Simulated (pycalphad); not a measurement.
CALPHAD calculation (pycalphad, COST 507 light-alloy database (1999)), 1 atm. The database dates from 1999; later assessments differ in places, in temperatures and in the compounds included. Amounts are mole fractions of atoms.

Task: Give the equilibrium state of Sn-91.2Al (at.%) at 440 K.

Result: fcc, fraction 0.912, with >99.99 Al at.%; bct (Sn), fraction 0.088, with 0.43 Al at.%.

Task: Give the equilibrium state of Sn-91.2Al (at.%) at 760 K.

Result: 
```
T = 760.00 K, P = 101325 Pa, N = 1 mol of atoms
G = -30020 J/mol, H = 13932 J/mol, S = 57.83 J/(mol K)  (SER reference)
chemical potentials (J/mol): Sn -50829, Al -28012
phase             fraction      x(Sn)      x(Al)
FCC_A1              0.8856     0.0012     0.9988
LIQUID              0.1144     0.7600     0.2400
```

FCC_A1 is fcc.
